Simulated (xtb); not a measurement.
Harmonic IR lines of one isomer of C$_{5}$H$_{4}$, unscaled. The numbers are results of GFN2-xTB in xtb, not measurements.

```tsv
wavenumber (cm⁻¹)	relative intensity
527	12
659	15
830	9.3
848	23
2073	100
2258	3.1
3011	12
3067	24
```

Task: Identify which structure gives these lines.
A. `C#CCC#C`
B. `C=C=C=C=C`
C. `C#CC=C=C`
D. `C#CC1=CC1`

Result: C, `C#CC=C=C`
